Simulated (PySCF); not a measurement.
Gas-phase reaction: 2 Mg + 2 NH2 ⇌ 2 MgH2 + N2

Computed with PySCF (xtb for GFN2) and rigid-rotor harmonic-oscillator thermochemistry at 1 bar. † marks an energy on the PBE0/def2-TZVP geometry and frequencies; other levels use their own. MP2 freezes the core. 6-31G* has spherical d functions here. Open shells (unrestricted): NH2 (multiplicity 2); the rest are closed-shell singlets. GFN2 has no spin-polarisation term. B3LYP is the form with VWN-RPA correlation. For Mg the outer core is correlated in a valence basis, which is rough. MgH2: computed as isolated molecules; such fragments, hydroxides, amides, oligomers or adducts are transient or little studied in the gas. MP2 isn't extrapolated to the basis-set limit; its ΔH°(298 K) is -400.7 kJ in def2-SVP and -372.5 kJ in def2-TZVPP. The harmonic model lacks anharmonicity and excited electronic states, which grow with temperature; levels with a mode under 35 cm⁻¹ are left out.

```csv
level,"ΔE electronic, kJ","ΔH°(298 K), kJ","ΔS°(298 K), J/K","ΔG°(2500 K), kJ"
B3LYP/6-31G*,-301,-340,-106,-115
GFN2-xTB,-846,-891,-95,-706
HF/def2-TZVP†,-171,-210,-106,16
MP2/def2-SVP†,-361,-401,-106,-175
PBE0/def2-TZVP,-267,-306,-106,-80
LDA/def2-TZVP†,-329,-368,-106,-142
```
ΔH° is lowest at GFN2-xTB and highest at HF/def2-TZVP†. No reference value is set beside these.
